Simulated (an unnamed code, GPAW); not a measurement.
**butane-1,4-dithiol between two Ir chains: relaxation, then transmission at several levels**

How well does butane-1,4-dithiol between two Ir chains conduct once its atoms have relaxed, and how much do cheaper levels lose?

Program: GPAW 26.7.0 and the unnamed code. Level of theory: unnamed-code plane waves; relaxation of the junction with the lead ends held; PAW set soft_1, in the first sound run; inputs show where later runs differ. Results are calculated unless marked as measured.

## Step 1: The starting structure

The cell holds 30 atoms: 16 Ir, 2 S, 8 H and 4 C. Cell: a = 11.006 Å, b = 9.383 Å, c = 43.526 Å, α = 90.0°, β = 90.0°, γ = 90.0°. Regions: left lead, 8 atoms (8 Ir); channel, 14 atoms (2 S, 8 H and 4 C); right lead, 8 atoms (8 Ir). Vacuum lies along a and b. The structure is stacked along c, and the current runs across the ab planes.

## Step 2: Relaxation

Transmission follows bond lengths closely, so the atoms between the held lead ends are relaxed first, from a slightly shaken start that lets symmetry break.

input.yaml reads:

```yaml
crystal:
  lattice:
    - [11.0062315888, 0.0, 0.0]
    - [0.0, 9.3833769833, 0.0]
    - [0.0, 0.0, 43.5255109015]
  atoms:
    - { symbol: Ir, position: [0.5, 0.5, 0.0264212866] }
    - { symbol: Ir, position: [0.5, 0.5, 0.0792638599] }
    - { symbol: Ir, position: [0.5, 0.5, 0.1321064332] }
    - { symbol: Ir, position: [0.5, 0.5, 0.1849490065] }
    - { symbol: Ir, position: [0.5, 0.5, 0.2377915798] }
    - { symbol: Ir, position: [0.5, 0.5, 0.2906341531] }
    - { symbol: Ir, position: [0.5042920444, 0.5023763834, 0.3428082296] }
    - { symbol: Ir, position: [0.4994221334, 0.4990832834, 0.3979475992] }
    - { symbol: S, position: [0.3506109263, 0.4203523172, 0.4329256291] }
    - { symbol: H, position: [0.3758422781, 0.6227153669, 0.4651408921] }
    - { symbol: C, position: [0.3744478041, 0.5081572889, 0.469647351] }
    - { symbol: H, position: [0.5698508035, 0.490301173, 0.4708432269] }
    - { symbol: H, position: [0.2950475208, 0.4823476959, 0.4841964778] }
    - { symbol: C, position: [0.4869282078, 0.4629321167, 0.4842162651] }
    - { symbol: H, position: [0.4889504525, 0.3413108967, 0.4882642273] }
    - { symbol: H, position: [0.5101973635, 0.6519537557, 0.5109538623] }
    - { symbol: C, position: [0.5070215636, 0.5375703333, 0.5146236424] }
    - { symbol: H, position: [0.7032568682, 0.5136158359, 0.5159998751] }
    - { symbol: H, position: [0.4358582503, 0.5141706788, 0.5317753413] }
    - { symbol: C, position: [0.6250022826, 0.4885616137, 0.5306059061] }
    - { symbol: H, position: [0.6271755165, 0.378472706, 0.5353963374] }
    - { symbol: S, position: [0.6459568044, 0.5868792938, 0.5670978627] }
    - { symbol: Ir, position: [0.5019082619, 0.5014343646, 0.6038541943] }
    - { symbol: Ir, position: [0.500602664, 0.4976892236, 0.6568961771] }
    - { symbol: Ir, position: [0.5, 0.5, 0.7093658469] }
    - { symbol: Ir, position: [0.5, 0.5, 0.7622084202] }
    - { symbol: Ir, position: [0.5, 0.5, 0.8150509935] }
    - { symbol: Ir, position: [0.5, 0.5, 0.8678935668] }
    - { symbol: Ir, position: [0.5, 0.5, 0.9207361401] }
    - { symbol: Ir, position: [0.5, 0.5, 0.9735787134] }
kpoints:
  mp_grid: { grid: [1, 1, 2] }
hamiltonian:
  xc: pbe
  pseudopotentials: { kind: paw, paw: { folder: soft_1 } }
scf:
  occupations: { method: fermi_dirac, width: 0.1 }
relax:
  f_tol: 0.03
  max_steps: 80
  constraints: [{ sites: [0, 1, 2, 3, 4, 5, 24, 25, 26, 27, 28, 29] }]
```

On the command line:

```bash
> dft run input.yaml --threads 4 --pin off --max-ram 8192MiB --backend cpu --events-out ev --progress --plain --runs-dir out
```

Numbers of over 12 decimals in the logs are rounded to 6 here.

Log:

```text
Engine: dft, aarch64-unknown-linux-gnu
Pseudopotentials: kind: paw
Pseudopotential: Ir, paw, valence charge 17, recommended cutoff 420 eV (normal), soft_1/Ir.paw
Pseudopotential: S, paw, valence charge 6, recommended cutoff 420 eV (normal), soft_1/S.paw
Pseudopotential: H, paw, valence charge 1, recommended cutoff 420 eV (normal), soft_1/H.paw
Pseudopotential: C, paw, valence charge 4, recommended cutoff 420 eV (normal), soft_1/C.paw
Functional definition: PBE
  parameter kappa = 0.804
  parameter beta = 0.066725
  exchange = pbe_x(kappa = kappa, mu = beta*pi^2/3)
  correlation = pbe_c(beta = beta)
Crystal: 30 atoms, lattice volume = 4495.124 Å³
Basis set: ecut = 420 eV, 87939 PW (Γ), exchange–correlation on 150×128×600 points (8 copies of the dense FFT grid, shifted against one another)
Bands: 185, of which v1, the nominal top of the filled ones, is band 154 counted from 1 (153 counted from 0)
Symmetry: 1 space group operations
Space group: P1 (ITA 1), of the structure as read, at distance tolerance 1.7e-4 Å
k-points: 2
Non-local potential: Ir, projectors of the file, l = 0: 3, l = 1: 2, l = 2: 2, l = 3: 1
Non-local potential: S, projectors of the file, l = 0: 2, l = 1: 2, l = 2: 1
Non-local potential: H, projectors of the file, l = 0: 2, l = 1: 1
Non-local potential: C, projectors of the file, l = 0: 2, l = 1: 2, l = 2: 1
PAW form: soft (Blöchl's): semilocal exchange-correlation on the pseudo side does not see the compensation charge
PAW one-centre angular grid: Ir, 590 points (default); XC on 64 Gauss nodes
PAW one-centre angular grid: S, 110 points (default); XC on 64 Gauss nodes
PAW one-centre angular grid: H, 110 points (default); XC on 64 Gauss nodes
PAW one-centre angular grid: C, 110 points (default); XC on 64 Gauss nodes
Initial density: superposition of atomic densities (neutral atoms: chi_scale 0, normalization atom)
Initial wavefunctions: pseudopotential atomic-orbital guess
Functional: x = pbe(κ = 0.804, μ = 0.219515), c = pbe(β = 0.066725)
SCF iter   1: F=—  HF=-193874.716025 eV  |F-HF|=—  |Δ(HF+E_count)|=         —  Δρ=2.65e-2  dr2=4.28e1  ethr=3.10e-3  ⟨swp⟩=8.0  Hψ=1492  notcnv=0  defer=1
preconditioner: auto → LDOS  [metal: Δε(μ)=0.046 eV  Ē_g=4.975 eV  σ=0.100 eV  W_gap=0.11  n_scr=390 (ndim 8)  ℏωp=7.3 eV  f_vac=0.774  D(μ)=46.45/eV (n_scr^D=194)  β→1.0]
SCF iter   2: F=—  HF=-193868.259639 eV  |F-HF|=—  |Δ(HF+E_count)|=    6.46e0  Δρ=1.65e-2  dr2=1.43e1  ethr=3.10e-3  ⟨swp⟩=4.5  Hψ=908  notcnv=0  defer=6
SCF iter   3: F=—  HF=-193864.978982 eV  |F-HF|=—  |Δ(HF+E_count)|=    3.28e0  Δρ=3.38e-3  dr2=9.99e-1  ethr=3.10e-3  ⟨swp⟩=3.5  Hψ=879  notcnv=0  defer=6
SCF iter   4: F=—  HF=-193864.872034 eV  |F-HF|=—  |Δ(HF+E_count)|=   1.07e-1  Δρ=1.43e-3  dr2=1.45e-1  ethr=3.24e-4  ⟨swp⟩=2.0  Hψ=654  notcnv=0  defer=6
SCF iter   5: F=—  HF=-193864.854490 eV  |F-HF|=—  |Δ(HF+E_count)|=   1.75e-2  Δρ=5.58e-4  dr2=2.50e-2  ethr=4.71e-5  ⟨swp⟩=2.0  Hψ=532  notcnv=0  defer=6
SCF iter   6: F=—  HF=-193864.855482 eV  |F-HF|=—  |Δ(HF+E_count)|=   9.92e-4  Δρ=3.82e-4  dr2=1.07e-2  ethr=8.12e-6  ⟨swp⟩=2.0  Hψ=555  notcnv=0  defer=6
SCF iter   7: F=—  HF=-193864.854068 eV  |F-HF|=—  |Δ(HF+E_count)|=   1.41e-3  Δρ=1.57e-4  dr2=2.88e-3  ethr=3.47e-6  ⟨swp⟩=2.5  Hψ=659  notcnv=0  defer=6
SCF iter   8: F=—  HF=-193864.854082 eV  |F-HF|=—  |Δ(HF+E_count)|=   1.36e-5  Δρ=6.40e-5  dr2=3.79e-4  ethr=9.35e-7  ⟨swp⟩=1.0  Hψ=364  notcnv=0  defer=6
SCF iter   9: F=—  HF=-193864.854148 eV  |F-HF|=—  |Δ(HF+E_count)|=   6.56e-5  Δρ=3.34e-5  dr2=1.16e-4  ethr=1.23e-7  ⟨swp⟩=1.0  Hψ=364  notcnv=0  defer=6
SCF iter  10: F=-193864.854156 eV  HF=-193864.854163 eV  |F-HF|=7.24e-6  |Δ(HF+E_count)|=   1.57e-5  Δρ=1.33e-5  dr2=1.42e-5  ethr=7.31e-9  ⟨swp⟩=4.0  Hψ=1401  notcnv=0
SCF 1 converged in 10 iterations: F = -193864.854156 eV  dr2 = 1.42e-5
  greatest PAW one-centre occupation: 1.000 electrons in one spin orbital (limit 2), on the Ir atom at site 23 (counted from 0), in its partial waves of l = 0
relax step   1: F+E_penalty+E_count = -193864.85415601 eV  Δ(F+E_penalty+E_count) = +0.000e0 eV  max|allowed force component| = 2.135e0 eV/Å  Δτ_max = 0.0000 Å  (10 SCF iters, dr2 threshold 2.25e-5 eV, accepted)
Initial density: handed on by an earlier stage of this run
Initial wavefunctions: those handed on with the density
iter 1 solved again at ethr=1.22e-3 eV; its pass at ethr=3.10e-3 eV (dr2=3.76e0 eV) is discarded
SCF iter   1: F=—  HF=-193865.901393 eV  |F-HF|=—  |Δ(HF+E_count)|=         —  Δρ=5.98e-3  dr2=3.69e0  ethr=1.22e-3  ⟨swp⟩=1.0  Hψ=1658  notcnv=0  defer=4
preconditioner: auto → LDOS  [metal: Δε(μ)=0.029 eV  Ē_g=4.793 eV  σ=0.100 eV  W_gap=0.07  n_scr=390 (ndim 8)  ℏωp=7.4 eV  f_vac=0.792  D(μ)=52.34/eV (n_scr^D=228)  β→1.0]
SCF iter   2: F=—  HF=-193865.809100 eV  |F-HF|=—  |Δ(HF+E_count)|=   9.23e-2  Δρ=2.77e-3  dr2=4.22e-1  ethr=1.20e-3  ⟨swp⟩=2.0  Hψ=599  notcnv=0  defer=4
SCF iter   3: F=—  HF=-193865.761142 eV  |F-HF|=—  |Δ(HF+E_count)|=   4.80e-2  Δρ=1.63e-3  dr2=1.96e-1  ethr=1.37e-4  ⟨swp⟩=2.0  Hψ=761  notcnv=0  defer=4
SCF iter   4: F=—  HF=-193865.733466 eV  |F-HF|=—  |Δ(HF+E_count)|=   2.77e-2  Δρ=5.88e-4  dr2=2.32e-2  ethr=6.37e-5  ⟨swp⟩=2.0  Hψ=412  notcnv=0  defer=4
SCF iter   5: F=—  HF=-193865.729820 eV  |F-HF|=—  |Δ(HF+E_count)|=   3.65e-3  Δρ=1.74e-4  dr2=2.99e-3  ethr=7.53e-6  ⟨swp⟩=2.0  Hψ=462  notcnv=0  defer=4
SCF iter   6: F=—  HF=-193865.729882 eV  |F-HF|=—  |Δ(HF+E_count)|=   6.20e-5  Δρ=7.28e-5  dr2=6.69e-4  ethr=9.71e-7  ⟨swp⟩=2.0  Hψ=529  notcnv=0  defer=4
SCF iter   7: F=-193865.729844 eV  HF=-193865.729865 eV  |F-HF|=2.17e-5  |Δ(HF+E_count)|=   1.61e-5  Δρ=2.68e-5  dr2=6.87e-5  ethr=3.25e-8  ⟨swp⟩=3.0  Hψ=1416  notcnv=0
smearing: bands 152 to 154 share 3.262 electrons (they would hold 4.000 with every lower band full and every higher one empty; bands counted from 0; each is filled to between 0.5295 and 0.5630 of a full level; at each k-point the levels lie within 1.4e-2 eV, against a smearing width of 0.1000 eV). The entropy term TS of this state is 1.6760 eV
SCF 2 converged in 7 iterations: F = -193865.729844 eV  dr2 = 6.87e-5
relax step   2: F+E_penalty+E_count = -193865.72984370 eV  Δ(F+E_penalty+E_count) = -8.757e-1 eV  max|allowed force component| = 1.039e0 eV/Å  Δτ_max = 0.1944 Å  (7 SCF iters, dr2 threshold 1.00e-4 eV, accepted)
iter 1 solved again at ethr=2.07e-4 eV; its pass at ethr=3.10e-3 eV (dr2=6.37e-1 eV) is discarded
SCF iter   1: F=—  HF=-193866.238475 eV  |F-HF|=—  |Δ(HF+E_count)|=         —  Δρ=4.74e-3  dr2=5.65e-1  ethr=2.07e-4  ⟨swp⟩=2.0  Hψ=1510  notcnv=0  defer=8
[...]
relax step  11: F+E_penalty+E_count = -193867.85491149 eV  Δ(F+E_penalty+E_count) = -4.707e-2 eV  max|allowed force component| = 1.867e-1 eV/Å  Δτ_max = 0.1950 Å  (9 SCF iters, dr2 threshold 5.70e-6 eV, accepted)
relax step  12: F+E_penalty+E_count = -193867.88075939 eV  Δ(F+E_penalty+E_count) = -2.585e-2 eV  max|allowed force component| = 2.534e-1 eV/Å  Δτ_max = 0.1928 Å  (7 SCF iters, dr2 threshold 2.84e-5 eV, accepted)
relax step  13: F+E_penalty+E_count = -193867.90580509 eV  Δ(F+E_penalty+E_count) = -2.505e-2 eV  max|allowed force component| = 3.317e-1 eV/Å  Δτ_max = 0.1951 Å  (8 SCF iters, dr2 threshold 6.42e-5 eV, accepted)
relax step  14: F+E_penalty+E_count = -193867.92957046 eV  Δ(F+E_penalty+E_count) = -2.377e-2 eV  max|allowed force component| = 2.336e-1 eV/Å  Δτ_max = 0.0852 Å  (6 SCF iters, dr2 threshold 1.00e-4 eV, accepted)
relax step  15: F+E_penalty+E_count = -193867.95133404 eV  Δ(F+E_penalty+E_count) = -2.176e-2 eV  max|allowed force component| = 1.047e-1 eV/Å  Δτ_max = 0.1812 Å  (8 SCF iters, dr2 threshold 2.71e-5 eV, accepted)
relax step  16: F+E_penalty+E_count = -193867.95983498 eV  Δ(F+E_penalty+E_count) = -8.501e-3 eV  max|allowed force component| = 1.744e-1 eV/Å  Δτ_max = 0.1805 Å  (9 SCF iters, dr2 threshold 2.20e-6 eV, accepted)
relax step  17: F+E_penalty+E_count = -193867.96597208 eV  Δ(F+E_penalty+E_count) = -6.137e-3 eV  max|allowed force component| = 1.174e-1 eV/Å  Δτ_max = 0.0753 Å  (7 SCF iters, dr2 threshold 6.11e-6 eV, accepted)
relax step  18: F+E_penalty+E_count = -193867.97033035 eV  Δ(F+E_penalty+E_count) = -4.358e-3 eV  max|allowed force component| = 7.671e-2 eV/Å  Δτ_max = 0.1236 Å  (8 SCF iters, dr2 threshold 6.25e-6 eV, accepted)
relax step  19: F+E_penalty+E_count = -193867.97124901 eV  Δ(F+E_penalty+E_count) = -9.187e-4 eV  max|allowed force component| = 1.108e-1 eV/Å  Δτ_max = 0.1164 Å  (8 SCF iters, dr2 threshold 2.51e-6 eV, accepted)
relax step  20: F+E_penalty+E_count = -193867.97287755 eV  Δ(F+E_penalty+E_count) = -1.629e-3 eV  max|allowed force component| = 2.518e-2 eV/Å  Δτ_max = 0.0256 Å  (7 SCF iters, dr2 threshold 5.24e-6 eV, accepted)
iter 1 solved again at ethr=3.75e-10 eV; its pass at ethr=3.10e-3 eV (dr2=1.16e-6 eV) is discarded
SCF iter   1: F=—  HF=-193867.972845 eV  |F-HF|=—  |Δ(HF+E_count)|=         —  Δρ=3.52e-6  dr2=1.15e-6  ethr=3.75e-10  ⟨swp⟩=2.0  Hψ=1035  notcnv=0
preconditioner: auto → LDOS  [metal: Δε(μ)=0.042 eV  Ē_g=4.831 eV  σ=0.100 eV  W_gap=0.10  n_scr=390 (ndim 8)  ℏωp=7.4 eV  f_vac=0.793  D(μ)=50.24/eV (n_scr^D=214)  β→1.0]
SCF iter   2: F=—  HF=-193867.972878 eV  |F-HF|=—  |Δ(HF+E_count)|=   3.37e-5  Δρ=2.01e-6  dr2=3.67e-7  ethr=3.75e-10  ⟨swp⟩=2.0  Hψ=521  notcnv=0
SCF iter   3: F=—  HF=-193867.972878 eV  |F-HF|=—  |Δ(HF+E_count)|=   1.89e-7  Δρ=1.80e-6  dr2=2.71e-7  ethr=1.19e-10  ⟨swp⟩=3.0  Hψ=590  notcnv=0
SCF iter   4: F=-193867.972878 eV  HF=-193867.972878 eV  |F-HF|=4.13e-9  |Δ(HF+E_count)|=   4.85e-8  Δρ=3.72e-7  dr2=1.37e-8  ethr=3.25e-11  ⟨swp⟩=3.0  Hψ=1332  notcnv=0
SCF 21 converged in 4 iterations: F = -193867.972878 eV  dr2 = 1.37e-8
relax step  21: F+E_penalty+E_count = -193867.97287847 eV  Δ(F+E_penalty+E_count) = -9.193e-7 eV  max|allowed force component| = 2.527e-2 eV/Å  Δτ_max = 0.0000 Å  (4 SCF iters, accepted)
SCF converged after 4 iterations
Free energy (F): -193867.972878 eV
Harris-Foulkes:  -193867.972878 eV  (|F-HF|=4.13e-9)
Internal energy: -193866.403957 eV  (E = F + TS)
E sigma→0 (E₀):  -193867.188418 eV
Entropy (-TS):   -1.568921 eV (-52.297 meV/atom)
Fermi energy:    -3.627585 eV
--- Per-component energies (eV) ---
  E_band       = -9258.471011
  E_kinetic    = 9276.664363
  E_local      = -99992.966291  (includes V_loc(G=0)·N_el)
  E_nonlocal   = 3250.190645
  E_hartree    = 43641.023876
  E_xc         = -4054.356994
  E_vxc        = -4500.911587  (∫ρ·V_xc dr)
  E_paw        = -149880.921809  (= ΣΔE_a)
  E_vpaw       = -4573.495347  (= ΣTr[D̂ρ^β])
  E_aug_tail   = -0.002765  (compensation charges beyond the density's cutoff)
  E_ewald      = 3893.965018
  E_smearing   = -1.568921  (= −TS)
  E_closure    = 0.000000  (closes the sum)
  Σ components = -193867.972878   (vs F -193867.972878, Δ=0.00e0)
--- Forces (eV/Å), atoms counted from 1 ---
  atom   1  Ir     0.02340390     0.08056908     0.03868410
  atom   2  Ir    -0.01923028    -0.09284577    -0.06728627
  atom   3  Ir     0.02262849     0.09353414    -0.09362209
  atom   4  Ir    -0.03493573    -0.05075645     0.26116614
  atom   5  Ir    -0.12344704    -0.35134225    -0.03858708
  atom   6  Ir     0.16482365     0.40145152    -0.09272154
  atom   7  Ir     0.00417819     0.00228223    -0.00688203
  atom   8  Ir     0.00429455     0.01166571    -0.01995559
  atom   9  S     -0.00913818    -0.00035444    -0.00370455
  atom  10  H      0.00374653    -0.00163238     0.00011604
  atom  11  C      0.00743427    -0.00934994     0.00618890
  atom  12  H     -0.00046878    -0.00023772     0.00037794
  atom  13  H     -0.00345358    -0.00260394    -0.00131947
  atom  14  C     -0.00876978     0.01840499    -0.00749389
  atom  15  H     -0.00014762     0.00363205    -0.00028807
  atom  16  H     -0.00063683    -0.00366164     0.00057239
  atom  17  C      0.00863090    -0.01799196     0.00775887
  atom  18  H      0.00345750     0.00193109     0.00145016
  atom  19  H      0.00072172     0.00029645    -0.00051950
  atom  20  C     -0.00822614     0.00879866    -0.00608862
  atom  21  H     -0.00332879     0.00177931     0.00021716
  atom  22  S      0.00744651     0.00503565     0.00010058
  atom  23  Ir    -0.00331366    -0.01804692     0.02527494
  atom  24  Ir    -0.00536786    -0.00472198     0.01042331
  atom  25  Ir    -0.13877801    -0.40520375     0.08557532
  atom  26  Ir     0.09736599     0.35957213     0.04226825
  atom  27  Ir     0.03815161     0.05177431    -0.26367656
  atom  28  Ir    -0.02700066    -0.09265545     0.09197741
  atom  29  Ir     0.02138350     0.09191124     0.06852558
  atom  30  Ir    -0.02143497    -0.08126435    -0.03849297
  max |Σ_I F_I| component: 3.88e-5 eV/Å
--- Relaxed structure (21 steps of the walk, 21 accepted, 0 SCFs on fresh bases) ---
  F+E_penalty+E_count = -193867.97287847 eV   max|allowed force component| = 2.527e-2 eV/Å
  atoms:
    - { symbol: Ir, position: [0.5, 0.5, 0.0264212866] }
    - { symbol: Ir, position: [0.5, 0.5, 0.0792638599] }
    - { symbol: Ir, position: [0.5, 0.5, 0.1321064332] }
    - { symbol: Ir, position: [0.5, 0.5, 0.1849490065] }
    - { symbol: Ir, position: [0.5, 0.5, 0.2377915798] }
    - { symbol: Ir, position: [0.5, 0.5, 0.2906341531] }
    - { symbol: Ir, position: [0.457887, 0.359046, 0.332338] }
    - { symbol: Ir, position: [0.517605, 0.438311, 0.379299] }
    - { symbol: S, position: [0.492456, 0.359226, 0.425653] }
    - { symbol: H, position: [0.524454, 0.596526, 0.448536] }
    - { symbol: C, position: [0.471315, 0.502632, 0.455206] }
    - { symbol: H, position: [0.605572, 0.417064, 0.486620] }
    - { symbol: H, position: [0.374541, 0.531177, 0.454637] }
    - { symbol: C, position: [0.508833, 0.446727, 0.487058] }
    - { symbol: H, position: [0.457864, 0.348508, 0.492117] }
    - { symbol: H, position: [0.537550, 0.655321, 0.507827] }
    - { symbol: C, position: [0.486664, 0.557050, 0.512892] }
    - { symbol: H, position: [0.621223, 0.473287, 0.545322] }
    - { symbol: H, position: [0.389899, 0.586598, 0.513343] }
    - { symbol: C, position: [0.524310, 0.501153, 0.544734] }
    - { symbol: H, position: [0.471608, 0.406828, 0.551346] }
    - { symbol: S, position: [0.502241, 0.644075, 0.574356] }
    - { symbol: Ir, position: [0.478642, 0.564090, 0.620694] }
    - { symbol: Ir, position: [0.535019, 0.644637, 0.667812] }
    - { symbol: Ir, position: [0.5, 0.5, 0.7093658469] }
    - { symbol: Ir, position: [0.5, 0.5, 0.7622084202] }
    - { symbol: Ir, position: [0.5, 0.5, 0.8150509935] }
    - { symbol: Ir, position: [0.5, 0.5, 0.867894] }
    - { symbol: Ir, position: [0.5, 0.5, 0.9207361401] }
    - { symbol: Ir, position: [0.5, 0.5, 0.9735787134] }
```

Run time: 9.3 min. Hardware: 4 threads of Arm Neoverse V2, shared host; peak memory 7.1 GiB; 37 min of CPU time.

Relaxation path:

| step | energy less that of the first step (eV) | largest force component (eV/Å) |
| --- | --- | --- |
| 1 | 0.0000 | 2.1355 |
| 2 | -0.8757 | 1.0391 |
| 3 | -1.2779 | 0.6567 |
| 4 | -1.6671 | 0.7242 |
| 5 | -1.9976 | 0.4457 |
| 6 | -2.2702 | 0.3852 |
| 7 | -2.5171 | 0.3434 |
| 8 | -2.7172 | 0.2593 |
| 9 | -2.8585 | 0.1472 |
| 10 | -2.9537 | 0.1329 |
| 11 | -3.0008 | 0.1867 |
| 12 | -3.0266 | 0.2534 |
| 13 | -3.0516 | 0.3317 |
| 14 | -3.0754 | 0.2336 |
| 15 | -3.0972 | 0.1047 |
| 16 | -3.1057 | 0.1744 |
| 17 | -3.1118 | 0.1174 |
| 18 | -3.1162 | 0.0767 |
| 19 | -3.1171 | 0.1108 |
| 20 | -3.1187 | 0.0252 |
| 21 | -3.1187 | 0.0253 |

The atoms that moved most (Å):

| atom | dx | dy | dz | length |
| --- | --- | --- | --- | --- |
| H21 | -1.712 | 0.266 | 0.694 | 1.867 |
| H10 | 1.636 | -0.246 | -0.723 | 1.805 |
| S22 | -1.582 | 0.537 | 0.316 | 1.700 |
| S9 | 1.561 | -0.574 | -0.317 | 1.693 |
| H13 | 0.875 | 0.458 | -1.287 | 1.622 |
| H18 | -0.903 | -0.378 | 1.276 | 1.609 |
| Ir7 | -0.511 | -1.345 | -0.456 | 1.509 |
| Ir24 | 0.379 | 1.379 | 0.475 | 1.507 |

The relaxed structure:

```cif
data_structure
_symmetry_space_group_name_H-M 'P 1'
_symmetry_Int_Tables_number 1
_cell_length_a 11.0062
_cell_length_b 9.3834
_cell_length_c 43.5255
_cell_angle_alpha 90.000
_cell_angle_beta 90.000
_cell_angle_gamma 90.000
_cell_volume 4495.12
loop_
_atom_site_label
_atom_site_type_symbol
_atom_site_fract_x
_atom_site_fract_y
_atom_site_fract_z
_atom_site_occupancy
Ir1 Ir 0.50000 0.50000 0.02642 1
Ir2 Ir 0.50000 0.50000 0.07926 1
Ir3 Ir 0.50000 0.50000 0.13211 1
Ir4 Ir 0.50000 0.50000 0.18495 1
Ir5 Ir 0.50000 0.50000 0.23779 1
Ir6 Ir 0.50000 0.50000 0.29063 1
Ir7 Ir 0.45789 0.35905 0.33234 1
Ir8 Ir 0.51761 0.43831 0.37930 1
S9 S 0.49246 0.35923 0.42565 1
H10 H 0.52445 0.59653 0.44854 1
C11 C 0.47131 0.50263 0.45521 1
H12 H 0.60557 0.41706 0.48662 1
H13 H 0.37454 0.53118 0.45464 1
C14 C 0.50883 0.44673 0.48706 1
H15 H 0.45786 0.34851 0.49212 1
H16 H 0.53755 0.65532 0.50783 1
C17 C 0.48666 0.55705 0.51289 1
H18 H 0.62122 0.47329 0.54532 1
H19 H 0.38990 0.58660 0.51334 1
C20 C 0.52431 0.50115 0.54473 1
H21 H 0.47161 0.40683 0.55135 1
S22 S 0.50224 0.64408 0.57436 1
Ir23 Ir 0.47864 0.56409 0.62069 1
Ir24 Ir 0.53502 0.64464 0.66781 1
Ir25 Ir 0.50000 0.50000 0.70937 1
Ir26 Ir 0.50000 0.50000 0.76221 1
Ir27 Ir 0.50000 0.50000 0.81505 1
Ir28 Ir 0.50000 0.50000 0.86789 1
Ir29 Ir 0.50000 0.50000 0.92074 1
Ir30 Ir 0.50000 0.50000 0.97358 1
```

Numbers from this step:

| Item | Value |
| --- | --- |
| free energy | -193867.9729 eV |
| smearing term TS | 1.569 eV |
| symmetry operations | 1 |

The relaxation lowered the energy of the cell by 3.12 eV.

(Continued in part 2 of 4.)

[Logs are printed without paths, hosts, clocks, repeated set-up lines and the standing remarks that a program may print on its own settings, such as how far it seeks lower states.]

[Hosts, paths, dates, database ids (printed as entryN), source tags and the programs' standing remarks are cut or masked in the printed files.]
